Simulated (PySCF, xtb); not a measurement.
C₂H₃BF₂O, SMILES FB1OC[C@H]1F.

GFN2-xTB in xtb 6.7.1 at its own geometry gives an orbital gap of 5.56 eV and a dipole moment of 2.41 D.

Coordinates come from a B3LYP-D3(BJ)/def2-SVP optimisation. The structure was generated by enumeration; whether it is a known compound was not checked.

Task: What does PBE/def2-TZVP in PySCF give? (The exact figures need the calculation; the answer reports its results.)

Result: gap 5.85 eV (levels -7.17 and -1.32 eV), dipole 1.98 D.
